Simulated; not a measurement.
Space group Fm-3m (No. 225); a = b = c = 5.642 Å, α = β = γ = 90.00°

| atom | site | symmetry | x | y | z |
|---|---|---|---|---|---|
| Rh | 4a | m-3m | 0.0000 | 0.0000 | 0.0000 |
| Si | 8c | -43m | 0.2500 | 0.2500 | 0.2500 |

In the conventional cell, repeated periodically, the Si atom at (0.2500, 0.2500, 0.2500) of the first cell is replaced by Sc; no atom relaxes.

Q: Give the symmetry of the changed crystal and its independent sites.

A: Cubic, point group -43m (order 24, from 48), Pearson symbol cP12. (No energy is implied.) Sites in one of the equivalent settings:

Space group P-43m (No. 215); a = 5.6421 Å, b = 5.6421 Å, c = 5.6421 Å, α = 90.00°, β = 90.00°, γ = 90.00°

| atom | site | symmetry | x | y | z |
|---|---|---|---|---|---|
| Rh | 4e | .3m | 0.7500 | 0.7500 | 0.7500 |
| Si | 3c | -42.m | 0.0000 | 0.5000 | 0.5000 |
| Si | 3d | -42.m | 0.0000 | 0.0000 | 0.5000 |
| Sc | 1a | -43m | 0.0000 | 0.0000 | 0.0000 |
| Si | 1b | -43m | 0.5000 | 0.5000 | 0.5000 |

The structure was relaxed: r2SCAN, not spin-polarised, no dispersion term. These elements were put into this structure type; it need not be a real phase. (spglib and pymatgen; tolerance 0.01 Å.)
